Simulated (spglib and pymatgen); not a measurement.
An unreduced description of a crystal follows.

```
CELL_PARAMETERS angstrom
      0.00000    -5.48887     0.00000
     10.84916     0.00000   -12.21530
      8.82759    -5.48887     0.00000
ATOMIC_POSITIONS crystal
  As 0.20279 0.98654 0.94711
  As 0.70339 0.48654 0.44711
  As 0.01559 0.72754 0.63491
  As 0.51499 0.22754 0.13491
  Cu 0.50349 0.93374 0.20111
  Cu 0.71489 0.78034 0.38091
  Cu 0.32369 0.28034 0.88091
  Cu 0.89469 0.43374 0.70111
  O  0.72299 0.16024 0.07261
  O  0.86029 0.53744 0.20981
  O  0.02659 0.50344 0.44231
  O  0.35809 0.17664 0.37221
  O  0.52049 0.03744 0.70981
  O  0.93219 0.66024 0.57261
  O  0.75729 0.36734 0.95891
  O  0.46109 0.34674 0.62311
  O  0.32919 0.71064 0.63971
  O  0.69789 0.67664 0.87221
  O  0.19179 0.21064 0.13971
  O  0.12529 0.86734 0.45891
  O  0.28619 0.05384 0.00941
  O  0.88919 0.00344 0.94231
  O  0.49539 0.55384 0.50941
  O  0.09309 0.84674 0.12311
  Tl 0.96329 0.97284 0.68541
  Tl 0.46629 0.47284 0.18541
  Tl 0.87179 0.21024 0.75061
  Tl 0.42739 0.71024 0.25061
  Tl 0.34659 0.50384 0.83141
  Tl 0.79099 0.00384 0.33141
  Tl 0.75209 0.24124 0.39661
  Tl 0.25509 0.74124 0.89661
```

Task: Find the space group, the conventional cell and the occupied Wyckoff positions.

Result: Monoclinic, point group 2/m, Pearson symbol mP32; the primitive cell holds 32 atoms. Sites, in one of the equivalent choices of origin:

Space group P2₁/c (No. 14); a = 8.8276 Å, b = 5.4889 Å, c = 12.3815 Å, α = γ = 90.00°, β = 99.40°

```
atom  site  symmetry       x       y       z
----  ----  --------  ------  ------  ------
Tl      4e         1  0.3128  0.7222  0.1468
Tl      4e         1  0.0102  0.7485  0.3842
Cu      4e         1  0.5132  0.3044  0.0767
As      4e         1  0.2856  0.2497  0.3705
O       4e         1  0.4152  0.3954  0.3032
O       4e         1  0.7023  0.4313  0.1464
O       4e         1  0.3218  0.1840  0.0103
O       4e         1  0.0992  0.3301  0.3196
```

Structure: Materials Project mp-558338, relaxed with DFT. Worked out with spglib and pymatgen to 0.01 Å.
